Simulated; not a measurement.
## Tl3Fe, from a guessed structure to a relaxed one

Starting from a made-up structure for Tl3Fe, the aim is the relaxed cell, its shortest contacts and, where a second run follows, its electronic structure.

Method: DFT, PBE, plane-wave PAW, files of the set soft_1, scalar-relativistic, ferromagnetic start, cell and ions relaxed at zero pressure; PAW set soft_1, in the first sound run; inputs show where later runs differ.

## 1. Set-up

The structure is orthorhombic, space group Imm2 (No. 44). The conventional cell has a = 3.624 Å, b = 10.559 Å, c = 5.308 Å, α = 90.00°, β = 90.00°, γ = 90.00°. Tl has 2 Fe at 2.89 Å and 5 Tl at 3.28 to 3.33 Å nearest. Tl has 2 Fe at 3.02 Å and 2 Tl at 3.28 Å nearest. Nearest to Fe lie 6 Tl at 2.89 to 3.02 Å. Farther neighbours are not listed.

## 2. Relaxation of the guess

The guessed cell has no reason to be at equilibrium. It is relaxed with the atoms, within the space group of the guess.

File input.yaml:

```yaml
crystal:
  lattice:
    - [-1.812, 5.2795, 2.654]
    - [1.812, -5.2795, 2.654]
    - [1.812, 5.2795, -2.654]
  atoms:
    - { symbol: Tl, position: [0.6557, 0.947, 0.7087] }
    - { symbol: Tl, position: [0.9058, 0.4058, 0.5] }
    - { symbol: Tl, position: [0.2383, 0.947, 0.2913] }
    - { symbol: Fe, position: [0.3621, 0.3621, 0.0], spin: 3.0 }
magnetization:
  spin_polarized: true
kpoints:
  mp_grid: { grid: [9, 9, 9] }
scf:
  occupations: { method: fermi_dirac, width: 0.05 }
hamiltonian:
  xc: pbe
  pseudopotentials: { kind: paw, paw: { folder: soft_1 } }
relax:
  f_tol: 0.015
  max_steps: 70
  cell: {}
output:
  forces: true
  stress: true
```

On the command line:

```sh
$ dft run input.yaml --threads 4 --pin off --max-ram 8192MiB --backend cpu --events-out ev --progress --plain --runs-dir out
```

Numbers of over 12 decimals in the logs are rounded to 6 here.

Output:

```text
Engine: dft, aarch64-unknown-linux-gnu
Pseudopotentials: kind: paw
Pseudopotential: Tl, paw, valence charge 13, recommended cutoff 420 eV (normal), soft_1/Tl.paw
Pseudopotential: Fe, paw, valence charge 16, recommended cutoff 420 eV (normal), soft_1/Fe.paw
Functional definition: PBE
  parameter kappa = 0.804
  parameter beta = 0.066725
  exchange = pbe_x(kappa = kappa, mu = beta*pi^2/3)
  correlation = pbe_c(beta = beta)
Crystal: 4 atoms, lattice volume = 101.557 Å³
Basis set: ecut = 420 eV, 1991 PW (Γ), exchange–correlation on 90×90×90 points (8 copies of the dense FFT grid, shifted against one another)
Bands: 35, of which v1, the nominal top of the filled ones, is band 28 counted from 1 (27 counted from 0)
Symmetry: 4 space group operations
Space group: Imm2 (ITA 44), of the structure as read, at distance tolerance 4.7e-5 Å
Magnetic group: BNS 44.229 (UNI 327), of the structure as read, at distance tolerance 4.7e-5 Å
k-points: 125 of 729 (time reversal used)
Non-local potential: Tl, projectors of the file, l = 0: 2, l = 1: 2, l = 2: 2, l = 3: 1
Non-local potential: Fe, projectors of the file, l = 0: 3, l = 1: 2, l = 2: 3, l = 3: 1
PAW form: soft (Blöchl's): semilocal exchange-correlation on the pseudo side does not see the compensation charge
PAW one-centre angular grid: Tl, 590 points (default); XC on 64 Gauss nodes
PAW one-centre angular grid: Fe, 590 points (default); XC on 64 Gauss nodes
Initial density: superposition of atomic densities (chi_scale 0.1, normalization cell)
Starting moments: Σ|m| = 3 μB on 1 of 4 sites
Initial wavefunctions: pseudopotential atomic-orbital guess
Functional: x = pbe(κ = 0.804, μ = 0.219515), c = pbe(β = 0.066725)
iter 1 solved again at ethr=2.83e-3 eV; its pass at ethr=3.10e-3 eV (dr2=1.56e0 eV) is discarded
SCF iter   1: F=—  HF=-38816.701069 eV  |F-HF|=—  |Δ(HF+E_count)|=         —  Δρ=2.14e-2 (↑2.14e-2 ↓1.13e-2)  dr2=1.57e0  dr2_m=6.94e-2  M=2.881 μB ∫|m|=3.219 μB  β_m=0.30  ethr=2.83e-3  ⟨swp⟩=1.0  Hψ=46199  notcnv=0
Mixer restart at iter 1: flushing history
preconditioner: auto → Kerker (q_TF=auto, 2.463 Å⁻¹)  [metal: Δε(μ)=0.001 eV  Ē_g=10.924 eV  σ=0.050 eV  W_gap=0.01  n_scr=30 (ndim 8)  ℏωp=25.3 eV  f_vac=0.000  D(μ)=5.45/eV (n_scr^D=46)]
spin=Collinear: Kerker preconditioning applied to the charge; magnetization (m = ρ↑ − ρ↓) channel mixes plain (no charge-response kernel on spin).
SCF iter   2: F=—  HF=-38817.165895 eV  |F-HF|=—  |Δ(HF+E_count)|=   4.65e-1  Δρ=1.07e-2 (↑1.07e-2 ↓8.83e-3)  dr2=6.96e-1  dr2_m=2.55e-2  M=2.851 μB ∫|m|=3.234 μB  β_m=0.46  ethr=2.83e-3  ⟨swp⟩=2.1  Hψ=11844  notcnv=0
SCF iter   3: F=—  HF=-38817.437299 eV  |F-HF|=—  |Δ(HF+E_count)|=   2.71e-1  Δρ=7.83e-3 (↑5.25e-3 ↓7.83e-3)  dr2=3.84e-1  dr2_m=4.91e-3  M=2.743 μB ∫|m|=3.209 μB  β_m=0.52  ethr=1.27e-3  ⟨swp⟩=2.2  Hψ=12145  notcnv=0  defer=233
SCF iter   4: F=—  HF=-38817.450693 eV  |F-HF|=—  |Δ(HF+E_count)|=   1.34e-2  Δρ=4.40e-3 (↑4.40e-3 ↓4.21e-3)  dr2=4.38e-2  dr2_m=9.76e-3  M=2.664 μB ∫|m|=3.204 μB  β_m=0.76  ethr=6.99e-4  ⟨swp⟩=3.0  Hψ=12463  notcnv=0  defer=233
SCF iter   5: F=—  HF=-38817.456586 eV  |F-HF|=—  |Δ(HF+E_count)|=         —  Δρ=4.80e-3 (↑1.17e-3 ↓4.80e-3)  dr2=3.15e-2  dr2_m=3.67e-3  M=2.703 μB ∫|m|=3.241 μB  β_m=0.76  ethr=7.97e-5  ⟨swp⟩=2.4  Hψ=15089  notcnv=0  defer=250
Mixer restart at iter 5: flushing history
SCF iter   6: F=—  HF=-38817.474995 eV  |F-HF|=—  |Δ(HF+E_count)|=   1.84e-2  Δρ=2.94e-3 (↑2.94e-3 ↓2.48e-3)  dr2=8.95e-3  dr2_m=1.96e-3  M=2.705 μB ∫|m|=3.237 μB  β_m=0.70  ethr=5.72e-5  ⟨swp⟩=2.0  Hψ=17266  notcnv=0  defer=250
SCF iter   7: F=—  HF=-38817.470732 eV  |F-HF|=—  |Δ(HF+E_count)|=   4.26e-3  Δρ=3.11e-3 (↑8.44e-4 ↓3.11e-3)  dr2=1.38e-2  dr2_m=1.51e-3  M=2.728 μB ∫|m|=3.257 μB  β_m=0.36  ethr=1.63e-5  ⟨swp⟩=2.0  Hψ=18875  notcnv=0  defer=246
SCF iter   8: F=—  HF=-38817.472849 eV  |F-HF|=—  |Δ(HF+E_count)|=   2.12e-3  Δρ=1.80e-3 (↑3.37e-4 ↓1.80e-3)  dr2=8.47e-4  dr2_m=7.48e-4  M=2.720 μB ∫|m|=3.246 μB  β_m=0.88  ethr=1.63e-5  ⟨swp⟩=2.0  Hψ=17085  notcnv=0  defer=245
SCF iter   9: F=—  HF=-38817.475619 eV  |F-HF|=—  |Δ(HF+E_count)|=   2.77e-3  Δρ=1.23e-3 (↑2.64e-4 ↓1.23e-3)  dr2=3.86e-4  dr2_m=3.78e-4  M=2.718 μB ∫|m|=3.238 μB  β_m=0.61  ethr=1.54e-6  ⟨swp⟩=2.0  Hψ=16006  notcnv=0  defer=245
SCF iter  10: F=—  HF=-38817.477231 eV  |F-HF|=—  |Δ(HF+E_count)|=   1.61e-3  Δρ=2.39e-4 (↑6.78e-5 ↓2.39e-4)  dr2=3.01e-5  dr2_m=1.42e-5  M=2.723 μB ∫|m|=3.232 μB  β_m=0.95  ethr=7.03e-7  ⟨swp⟩=2.0  Hψ=16123  notcnv=0  defer=245
SCF iter  11: F=—  HF=-38817.477266 eV  |F-HF|=—  |Δ(HF+E_count)|=   3.42e-5  Δρ=1.61e-4 (↑5.67e-5 ↓1.61e-4)  dr2=3.59e-5  dr2_m=4.38e-6  M=2.726 μB ∫|m|=3.233 μB  β_m=0.98  ethr=5.48e-8  ⟨swp⟩=2.0  Hψ=16280  notcnv=0  defer=245
SCF iter  12: F=—  HF=-38817.477280 eV  |F-HF|=—  |Δ(HF+E_count)|=   1.49e-5  Δρ=5.09e-5 (↑8.87e-6 ↓5.09e-5)  dr2=2.68e-6  dr2_m=5.53e-7  M=2.727 μB ∫|m|=3.232 μB  β_m=0.99  ethr=5.48e-8  ⟨swp⟩=2.0  Hψ=15751  notcnv=0  defer=245
SCF iter  13: F=—  HF=-38817.477281 eV  |F-HF|=—  |Δ(HF+E_count)|=   1.36e-7  Δρ=2.55e-5 (↑3.26e-6 ↓2.55e-5)  dr2=1.98e-7  dr2_m=1.55e-7  M=2.727 μB ∫|m|=3.232 μB  β_m=0.99  ethr=4.87e-9  ⟨swp⟩=2.0  Hψ=10184  notcnv=0  defer=245
SCF iter  14: F=—  HF=-38817.477281 eV  |F-HF|=—  |Δ(HF+E_count)|=   4.03e-7  Δρ=1.24e-5 (↑1.62e-6 ↓1.24e-5)  dr2=3.39e-8  dr2_m=3.71e-8  M=2.727 μB ∫|m|=3.232 μB  β_m=1.00  ethr=3.60e-10  ⟨swp⟩=2.0  Hψ=15829  notcnv=0  defer=245
SCF iter  15: F=-38817.477281 eV  HF=-38817.477281 eV  |F-HF|=4.76e-8  |Δ(HF+E_count)|=   1.32e-7  Δρ=6.05e-6 (↑6.86e-7 ↓6.05e-6)  dr2=5.49e-8  dr2_m=7.44e-9  M=2.727 μB ∫|m|=3.232 μB  ethr=6.16e-11  ⟨swp⟩=1.8  Hψ=25927  notcnv=0
SCF 1 converged in 15 iterations: F = -38817.477281 eV  dr2 = 5.49e-8
  greatest PAW one-centre occupation: 1.002 electrons in one spin orbital (limit 2), on the Fe atom at site 3 (counted from 0), in its partial waves of l = 1
relax step   1: F+E_penalty+E_count = -38817.47728105 eV  Δ(F+E_penalty+E_count) = +0.000e0 eV  max|allowed force component| = 1.257e-1 eV/Å  Δτ_max = 0.0000 Å  P = -0.212 GPa  Ω = 101.557 Å³  (15 SCF iters, dr2 threshold 1.00e-7 eV, accepted)
Crystal: 4 atoms, lattice volume = 101.344 Å³
Basis set: ecut = 420 eV, 1977 PW (Γ), exchange–correlation on 90×90×90 points (8 copies of the dense FFT grid, shifted against one another)
Initial density: handed on by an earlier stage of this run
Starting moments: Σ|m| = 3 μB on 1 of 4 sites; this step starts from the density that it was given
Initial wavefunctions: those handed on with the density
[...]
relax step  12: F+E_penalty+E_count = -38817.82177037 eV  Δ(F+E_penalty+E_count) = -4.797e-2 eV  max|allowed force component| = 1.364e-2 eV/Å  Δτ_max = 0.0360 Å  P = +0.421 GPa  Ω = 101.930 Å³  energy of the carried Pulay correction = -3.168e-4 eV  (9 SCF iters, dr2 threshold 4.00e-7 eV, accepted)
relax step  13: F+E_penalty+E_count = -38817.84136837 eV  Δ(F+E_penalty+E_count) = -1.960e-2 eV  max|allowed force component| = 3.118e-2 eV/Å  Δτ_max = 0.0413 Å  P = +0.468 GPa  Ω = 103.041 Å³  energy of the carried Pulay correction = -5.070e-4 eV  (9 SCF iters, dr2 threshold 4.00e-7 eV, accepted)
relax step  14: F+E_penalty+E_count = -38817.84283348 eV  Δ(F+E_penalty+E_count) = -1.465e-3 eV  max|allowed force component| = 2.215e-2 eV/Å  Δτ_max = 0.0041 Å  P = -0.203 GPa  Ω = 104.982 Å³  energy of the carried Pulay correction = -8.786e-4 eV  (9 SCF iters, dr2 threshold 4.00e-7 eV, accepted)
relax step  15: F+E_penalty+E_count = -38817.84348593 eV  Δ(F+E_penalty+E_count) = -6.524e-4 eV  max|allowed force component| = 2.238e-3 eV/Å  Δτ_max = 0.0053 Å  P = +0.003 GPa  Ω = 104.490 Å³  energy of the carried Pulay correction = -7.829e-4 eV  (8 SCF iters, dr2 threshold 2.14e-7 eV, accepted)
relax step  16: F+E_penalty+E_count = -38817.84491469 eV  Δ(F+E_penalty+E_count) = -1.429e-3 eV  max|allowed force component| = 2.310e-3 eV/Å  Δτ_max = 0.0000 Å  P = +0.024 GPa  Ω = 104.490 Å³  stress off target by 5.83e-2 GPa  SCF on the basis re-selected at this cell (its energy is not comparable with the rows above)  (12 SCF iters)
relax step  17: F+E_penalty+E_count = -38817.84492418 eV  Δ(F+E_penalty+E_count) = -9.490e-6 eV  max|allowed force component| = 6.232e-4 eV/Å  Δτ_max = 0.0007 Å  P = +0.003 GPa  Ω = 104.602 Å³  energy of the carried Pulay correction = -2.068e-5 eV  (8 SCF iters, dr2 threshold 8.50e-9 eV, accepted)
iter 1 solved again at ethr=1.32e-7 eV; its pass at ethr=3.10e-3 eV (dr2=7.25e-5 eV) is discarded
SCF iter   1: F=—  HF=-38817.844908 eV  |F-HF|=—  |Δ(HF+E_count)|=         —  Δρ=7.52e-6 (↑3.13e-6 ↓7.52e-6)  dr2=7.28e-9  dr2_m=4.85e-9  M=2.437 μB ∫|m|=3.052 μB  β_m=0.65  ethr=1.32e-7  ⟨swp⟩=3.0  Hψ=59650  notcnv=0
eigensolver tolerance schedule: the retry pair's looser diagonalisation over-reported the residual by 9960.08 of it (diagonalisation noise at 0.74 of the residual, at the tolerance the schedule requests for it); recorded, not acted on — ethr = c·dr2/N_el stays at c = 1.0e-1
preconditioner: auto → Kerker (q_TF=auto, 2.330 Å⁻¹)  [metal: Δε(μ)=0.007 eV  Ē_g=11.595 eV  σ=0.050 eV  W_gap=0.03  n_scr=16 (ndim 8)  ℏωp=24.9 eV  f_vac=0.009  D(μ)=2.83/eV (n_scr^D=16)]
spin=Collinear: Kerker preconditioning applied to the charge; magnetization (m = ρ↑ − ρ↓) channel mixes plain (no charge-response kernel on spin).
SCF iter   2: F=—  HF=-38817.844944 eV  |F-HF|=—  |Δ(HF+E_count)|=   3.68e-5  Δρ=2.69e-6 (↑1.17e-6 ↓2.69e-6)  dr2=1.29e-9  dr2_m=7.08e-10  M=2.437 μB ∫|m|=3.052 μB  β_m=0.65  ethr=1.32e-11  ⟨swp⟩=2.6  Hψ=16598  notcnv=0
SCF iter   3: F=—  HF=-38817.844945 eV  |F-HF|=—  |Δ(HF+E_count)|=   3.10e-7  Δρ=2.27e-7 (↑2.27e-7 ↓1.37e-7)  dr2=1.19e-10  dr2_m=2.10e-11  M=2.437 μB ∫|m|=3.052 μB  β_m=0.60  ethr=2.34e-12  ⟨swp⟩=2.0  Hψ=15370  notcnv=0
SCF iter   4: F=—  HF=-38817.844945 eV  |F-HF|=—  |Δ(HF+E_count)|=  5.09e-11  Δρ=2.43e-7 (↑9.98e-8 ↓2.43e-7)  dr2=8.00e-11  dr2_m=7.31e-12  M=2.437 μB ∫|m|=3.052 μB  β_m=0.77  ethr=1.00e-12  ⟨swp⟩=2.0  Hψ=9740  notcnv=0
SCF iter   5: F=—  HF=-38817.844945 eV  |F-HF|=—  |Δ(HF+E_count)|=  2.47e-10  Δρ=2.47e-7 (↑7.30e-8 ↓2.47e-7)  dr2=4.78e-11  dr2_m=2.32e-11  M=2.437 μB ∫|m|=3.052 μB  β_m=0.88  ethr=1.00e-12  ⟨swp⟩=2.0  Hψ=9597  notcnv=0
SCF iter   6: F=—  HF=-38817.844945 eV  |F-HF|=—  |Δ(HF+E_count)|=  1.82e-10  Δρ=1.32e-7 (↑6.44e-8 ↓1.32e-7)  dr2=2.12e-11  dr2_m=7.91e-12  M=2.437 μB ∫|m|=3.052 μB  β_m=0.94  ethr=1.00e-12  ⟨swp⟩=2.0  Hψ=9798  notcnv=0
SCF iter   7: F=—  HF=-38817.844945 eV  |F-HF|=—  |Δ(HF+E_count)|=  3.64e-11  Δρ=5.50e-8 (↑1.57e-8 ↓5.50e-8)  dr2=5.09e-12  dr2_m=1.03e-12  M=2.437 μB ∫|m|=3.052 μB  β_m=0.97  ethr=1.00e-12  ⟨swp⟩=1.0  Hψ=8751  notcnv=0
SCF iter   8: F=—  HF=-38817.844945 eV  |F-HF|=—  |Δ(HF+E_count)|=  1.46e-11  Δρ=2.45e-8 (↑4.97e-9 ↓2.45e-8)  dr2=1.32e-12  dr2_m=1.12e-13  M=2.437 μB ∫|m|=3.052 μB  β_m=0.99  ethr=1.00e-12  ⟨swp⟩=1.0  Hψ=8750  notcnv=0
SCF iter   9: F=-38817.844945 eV  HF=-38817.844945 eV  |F-HF|=1.46e-11  |Δ(HF+E_count)|=  7.28e-12  Δρ=1.80e-8 (↑1.67e-9 ↓1.80e-8)  dr2=5.47e-13  dr2_m=8.00e-14  M=2.437 μB ∫|m|=3.052 μB  ethr=1.00e-12  ⟨swp⟩=2.1  Hψ=20885  notcnv=0
SCF 18 converged in 9 iterations: F = -38817.844945 eV  dr2 = 5.47e-13
relax step  18: F+E_penalty+E_count = -38817.84494475 eV  Δ(F+E_penalty+E_count) = -2.057e-5 eV  max|allowed force component| = 6.232e-4 eV/Å  Δτ_max = 0.0000 Å  P = +0.003 GPa  Ω = 104.602 Å³  stress off target by 6.28e-3 GPa  SCF on the basis re-selected at this cell (its energy is not comparable with the rows above)  (9 SCF iters)
basis re-selected at this cell: Δ(F+E_penalty+E_count) = -2.057e-5 eV, ΔP = -0.000 GPa vs the last step (what re-selecting the basis moved, of the pressure what is left beyond the Pulay correction that the steps carried, after the strain that the cell walked since its last selection, with what the two solves' SCF thresholds leave and, on support functions, any second-order correction that the steps lacked; it is no m [...]
SCF converged after 9 iterations
Magnetization: 2.4369 μB (28.7184 up, 26.2816 down)
Absolute magnetization: 3.0568 μB (∫|ρ↑−ρ↓|, with the PAW one-centre terms)
Spin contamination: 0.2909 ħ² per cell (⟨S²⟩ above its minimum at these occupations)
Per-site moments (μB) at R_I (Å): [(-0.024656, 1.230690), (-0.036418, 1.164889), (-0.024656, 1.230690), (2.702680, 1.164889)]
Free energy (F): -38817.844945 eV
Harris-Foulkes:  -38817.844945 eV  (|F-HF|=1.46e-11)
Internal energy: -38817.821329 eV  (E = F + TS)
E sigma→0 (E₀):  -38817.833137 eV
Entropy (-TS):   -0.023616 eV (-5.904 meV/atom)
Fermi energy:    10.472583 eV
--- Per-component energies (eV) ---
  E_band       = -315.677288
  E_kinetic    = 1127.890122
  E_local      = -6135.588281  (includes V_loc(G=0)·N_el)
  E_nonlocal   = 1240.152593
  E_hartree    = 2506.469653
  E_xc         = -665.011325
  E_vxc        = -507.844314  (∫ρ·V_xc dr)
  E_paw        = -31943.311131  (= ΣΔE_a)
  E_vpaw       = -1053.225615  (= ΣTr[D̂ρ^β])
  E_aug_tail   = -0.001156  (compensation charges beyond the density's cutoff)
  E_ewald      = -4948.421803
  E_smearing   = -0.023616  (= −TS)
  E_closure    = -0.000000  (closes the sum)
  Σ components = -38817.844945   (vs F -38817.844945, Δ=0.00e0)
--- Forces (eV/Å), atoms counted from 1 ---
  atom   1  Tl     0.00000000    -0.00035543     0.00007306
  atom   2  Tl     0.00000000     0.00000000    -0.00062322
  atom   3  Tl     0.00000000     0.00035543     0.00007306
  atom   4  Fe     0.00000000     0.00000000     0.00047710
  max |Σ_I F_I| component: 1.98e-9 eV/Å
--- Stress (GPa, compression-positive) ---
       -0.000164       0.000000       0.000000
        0.000000       0.006276       0.000000
        0.000000       0.000000       0.001682
  P = ⅓ Tr σ = 0.0026 GPa (0.026 kbar)
--- Relaxed structure (15 steps of the walk, 15 accepted, 3 SCFs on fresh bases) ---
  F+E_penalty+E_count = -38817.84494475 eV   max|allowed force component| = 6.232e-4 eV/Å   (the final SCF, on the basis selected at the relaxed cell)
  cell:  # Å, volume = 104.6016 Å³
    - [-1.563991, 7.110738, 2.351417]
    - [1.563991, -7.110738, 2.351417]
    - [1.563991, 7.110738, -2.351417]
  atoms:
    - { symbol: Tl, position: [0.594120, 0.915468, 0.678652] }
    - { symbol: Tl, position: [0.915491, 0.415491, 0.500000] }
    - { symbol: Tl, position: [0.236816, 0.915468, 0.321348] }
    - { symbol: Fe, position: [0.415473, 0.415473, 3.619421049119284e-18] }
```

Run time: 6 min. Hardware: 4 threads of Arm Neoverse V2, shared host; peak memory 1.1 GiB.

Relaxation path:

```
step  energy less that of the first step (eV)  largest force component (eV/Å)  pressure (GPa)  volume (Å³)
   1                                   0.0000                          0.1257           -0.21       101.56
   2                                  -0.0343                          0.0670           -0.12       101.34
   3                                  -0.0653                          0.1070            0.39       100.60
   4                                  -0.1245                          0.0410           -0.30       102.28
   5                                  -0.1501                          0.0909            0.77        99.91
   6                                  -0.1906                          0.0698           -0.29       102.64
   7                                  -0.2343                          0.0545            0.10       100.57
   8                                  -0.2366                          0.0409           -0.49       100.88
   9                                  -0.2403                          0.0158            0.18        99.90
  10                                  -0.2406                          0.0015            0.02       100.19
 11*                                  -0.2965                          0.0032            0.87       100.19
  12                                  -0.3445                          0.0136            0.42       101.93
  13                                  -0.3641                          0.0312            0.47       103.04
  14                                  -0.3656                          0.0222           -0.20       104.98
  15                                  -0.3662                          0.0022            0.00       104.49
 16*                                  -0.3676                          0.0023            0.02       104.49
  17                                  -0.3676                          0.0006            0.00       104.60
 18*                                  -0.3677                          0.0006            0.00       104.60
```

Relaxation steps marked * repeat the geometry before them on a plane-wave basis chosen anew for their cell, so energy and pressure can jump there.

The run keeps the 4 symmetry operations that it works with, so distortions that break them were not tested.

```
     cell as run  before   after   change
           a (Å)   6.181   7.651  +23.8 %
           b (Å)   6.181   7.651  +23.8 %
           c (Å)   6.181   7.651  +23.8 %
           α (°)  145.90  156.41   +7.2 %
           β (°)   62.66   43.32  -30.9 %
           γ (°)  129.14  144.20  +11.7 %
volume (Å³/atom)   25.39   26.15   +3.0 %
```

The atoms that moved most (Å, as changes of fractional coordinates times the final cell):

```
atom     dx      dy      dz  length
 Tl1  0.000  -0.427  -0.148   0.452
 Tl3  0.000   0.427  -0.148   0.452
 Fe4  0.000   0.000   0.251   0.251
 Tl2  0.000   0.000   0.046   0.046
```

The relaxed structure:

```xyz
4
Lattice="-1.5640 7.1107 2.3514 1.5640 -7.1107 2.3514 1.5640 7.1107 -2.3514" Properties=species:S:1:pos:R:3 pbc="T T T"
Tl    1.5640    2.5407    1.9539
Tl    0.0000    7.1107    1.9540
Tl    1.5640   -2.5407    1.9539
Fe    0.0000    0.0000    1.9539
```

This step gave:

```
free energy             : -38817.8449 eV
energy at zero smearing : -38817.8331 eV
smearing term TS        : 0.02362 eV
Fermi energy            : 10.47 eV
magnetization           : 2.437 μB
absolute magnetization  : 3.057 μB
site moments            : -0.02466, -0.03642, -0.02466, 2.703 μB
electrons               : 55
symmetry operations     : 4
pressure                : 0.002598 GPa
```

Site moment by atom:

```
atom  site moment (μB)
 Tl1             -0.02
 Tl2             -0.04
 Tl3             -0.02
 Fe4              2.70
```

Shortest distances by pair of elements, guess and relaxed (not always the same contact):

```
 pair  guess (Å)  relaxed (Å)
Fe–Tl      2.888        2.824
Tl–Tl      3.284        3.128
Fe–Fe      3.624        3.128
```

The relaxation ends with a largest force component of 6.2e-4 eV/Å and a pressure of 0.00 GPa.

(Part 1 of 2 ends here.)

[Logs are printed without paths, hosts, clocks, repeated set-up lines and the standing remarks that a program may print on its own settings, such as how far it seeks lower states.]

[Hosts, paths, dates, database ids (printed as entryN), source tags and the programs' standing remarks are cut or masked in the printed files.]
